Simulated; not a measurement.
DFT, PBE, plane waves, the program's default PAW files: Al(111) slab of 8 layers, 2x2, atoms displaced (Al32), unrelaxed, 32 atoms. Basis and mesh were picked for this test and aren't claimed converged.

```yaml
cell: 5.73, 5.73, 36.37 Å; 90, 90, 60°
distance_to_the_nearest_atom: 2.78 to 2.84 Å
task: single point
k mesh: 6×6×1
hamiltonian.xc: pbe
kind_of_files: paw
scf.occupations.method: gaussian
scf.occupations.width: 0.05 eV
output.forces: true
binding of workers (--pin): off
k-point pools (--kpoint-pools): 1
memory maximum (--max-ram): 8GiB
accuracy: medium (default)
basis.precision: auto (default)
basis.xc_grid: 2 (default)
scf.eigensolver.kind: auto (default)
scf.convergence.dr2_threshold: 1e-07 (default)
scf.lower_state_search: light (default)
k-points after symmetry: 20
bands_at_the_start: 80
electrons: 96
plane waves at Γ: 20305
cutoff (eV): 420
FFT grid: 40×40×250
symmetry_operations: 1
```

Settings of this run: scf.mixing.algorithm = broyden, scf.mixing.preconditioner = kerker; 4 threads.

| iteration | dr2 (eV) | Hψ |
|---|---|---|
| 1 | 2.11e-1 | 8559 |
| 2 | 4.94e-2 | 1840 |
| 3 | 9.40e-4 | 1415 |
| 4 | 6.55e-4 | 2068 |
| 5 | 4.09e-4 | 1174 |
| 6 | 4.04e-4 | 1499 |
| 7 | 3.38e-4 | 1141 |
| 8 | 1.07e-3 | 1538 |
| 9 | 1.01e-3 | 1143 |
| 10 | 1.17e-3 | 1395 |
| 11 | 2.05e-4 | 1340 |
| 12 | 3.30e-4 | 1743 |
| 13 | 9.11e-5 | 1733 |
| 14 | 2.79e-5 | 1573 |
| 15 | 2.23e-5 | 1970 |
| 16 | 1.56e-5 | 1745 |
| 17 | 9.25e-6 | 1353 |
| 18 | 6.28e-6 | 1490 |
| 19 | 5.34e-6 | 1869 |
| 20 | 2.03e-6 | 1794 |
| 21 | 5.53e-7 | 1732 |
| 22 | 6.86e-8 | 13192 |

It converged after 22 SCF iterations (all cycles of the run, searches included).

The cycle is slow. Which setting should be changed?

This is not unique; one that fits is scf.mixing.preconditioner = auto (default) (7 SCF iterations (all cycles of the run, searches included)), all else kept. The other changes of this size gave: scf.mixing.preconditioner = none (16); scf.mixing.algorithm = auto (default) (17); scf.mixing.q_tf = 0.5 1/Å (18); scf.mixing.q_tf = 1.5 1/Å (18). The first change moves the result by: energy under 0.001 meV/atom, forces (largest component) 0.030 meV/Å. Counts are of single runs.

Keys are those of the program.
